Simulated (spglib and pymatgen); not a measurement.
Space group Pa-3 (No. 205); a = 6.770 Å, b = 6.770 Å, c = 6.770 Å, α = 90.00°, β = 90.00°, γ = 90.00°

| atom | site | symmetry | x | y | z |
|---|---|---|---|---|---|
| Bi | 8c | .3. | 0.3708 | 0.3708 | 0.3708 |
| Pt | 4a | .-3. | 0.0000 | 0.0000 | 0.0000 |

In the conventional cell, repeated periodically, the Bi atom at (0.3708, 0.3708, 0.3708) of the first cell is replaced by Sc; no atom relaxes.

### Question
Which space group has the crystal after this change?

### Answer
Trigonal, point group 3 (order 3, from 24), Pearson symbol hR12. Sites in one of the equivalent settings:

Space group R3, hexagonal axes (No. 146); a = b = 9.5741 Å, c = 11.7258 Å, α = β = 90.00°, γ = 120.00°

```csv
atom,site,symmetry,x,y,z
Sc,3a,3.,0.0000,0.0000,0.3708
Bi,3a,3.,0.0000,0.0000,0.6292
Bi,9b,1,0.4195,0.0805,0.2097
Bi,9b,1,0.2472,0.2528,0.1236
Pt,3a,3.,0.0000,0.0000,0.0000
Pt,9b,1,0.0000,0.5000,0.0000
```

Coordinates from mp-22864 of the Materials Project (computed, not measured). Analysis: spglib and pymatgen, 0.01 Å.
